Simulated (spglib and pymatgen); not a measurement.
Space group Pnma (No. 62); a = 7.044 Å, b = 10.042 Å, c = 7.061 Å, α = 90.00°, β = 90.00°, γ = 90.00°

```tsv
atom	site	symmetry	x	y	z
Mn	4b	-1	0.0000	0.0000	0.5000
Tl	4c	.m.	0.4848	0.2500	0.4997
Cl	8d	1	0.2196	0.0189	0.2195
Cl	4c	.m.	0.0023	0.2500	0.5383
```

### Question
Decompose the zone-centre vibrations into irreducible representations and say which are IR or Raman active.

### Answer
Point group mmm, 20 atoms in the primitive cell, 60 modes. Γ = 7Ag + 5B1g + 7B2g + 5B3g + 8Au + 10B1u + 8B2u + 10B3u. Acoustic: B1u + B2u + B3u. IR active: 9B1u + 7B2u + 9B3u. Raman active: 7Ag + 5B1g + 7B2g + 5B3g. Silent: 8Au. (Labels as in phonopy's character tables, standard setting.)

Structure: Materials Project mp-30528, relaxed with DFT. (spglib and pymatgen; tolerance 0.01 Å.)
